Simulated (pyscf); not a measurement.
Structures and frequencies: ωB97X-D3(BJ)/def2-SVP in PySCF.

How much does it cost (ΔH, 298 K, ωB97M-D3(BJ)/def2-TZVP) to split H₂N–Zr(F)(Cl)–Cl at its F–Zr bond into [H₂N–Zr(Cl)–Cl]• + F•?

F–Zr to [H₂N–Zr(Cl)–Cl]• + F•: 150.2 kcal/mol. The 7 functionals that were run give +145.1 (M06-2X) to +155.8 kcal/mol (PBE). The radicals are drawn with the spin at the cut bond; how far it spreads was not checked. Other isomers of [H₂N–Zr(Cl)–Cl]• were not searched in full and may lie lower. Left out: the spin-orbit lowering of F. Open-shell species with a d-block atom are single-reference here; other states, and whether the spin sits on metal or ligand, were not checked. Elements past Kr carry the def2 core potentials, without spin-orbit coupling.
